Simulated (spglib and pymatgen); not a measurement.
```
BaPrMn2O6
1.0
    3.95360     0.00000     0.00000
    0.00000     3.95360     0.00000
    0.00000     0.00000     7.91277
Ba Pr Mn O
1 1 2 6
Cartesian
  0.00000   0.00000   3.95639
  0.00000   0.00000   0.00000
  1.97680   1.97680   5.95634
  1.97680   1.97680   1.95643
  1.97680   1.97680   0.00000
  0.00000   1.97680   6.12045
  0.00000   1.97680   1.79232
  1.97680   0.00000   6.12045
  1.97680   0.00000   1.79232
  1.97680   1.97680   3.95639
```

Problem. Give the reciprocal lattice vectors (with 2π) and the volume of the Brillouin zone.

Solution. rows in 1/Å:
```
1.5892  0.0000  0.0000
0.0000  1.5892  0.0000
0.0000  0.0000  0.7941
```

Zone volume 2.006 Å⁻³.

Problem. How many irreducible k-points remain of a Γ-centred 12×12×6 mesh, with time reversal?

Solution. 112 of 864.

Coordinates from mp-19274 of the Materials Project (computed, not measured). By spglib and pymatgen, symprec 0.01 Å.
